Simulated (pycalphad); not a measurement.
CALPHAD calculation (pycalphad, COST 507 light-alloy database (1999)), 1 atm. The data set is of 1999 and partly superseded. Phase fractions are per mole of atoms. Diffusion is slow at the low end, where real alloys seldom reach equilibrium.

**Question.** Give the equilibrium state of Al-2.11Cu (at.%) at 450 K.

**Answer.** fcc, fraction 0.937, with 0.03 Cu at.%; ALCU_THETA, fraction 0.063, with 33.3 Cu at.%.

**Question.** Give the equilibrium state of Al-2.11Cu (at.%) at 875 K.

**Answer.** fcc, fraction 0.875, with 1.0 Cu at.%; liquid, fraction 0.125, with 9.7 Cu at.%.

Database names, with the compositions (at.%) that they take in these runs: ALCU_THETA: Al 67 Cu 32.
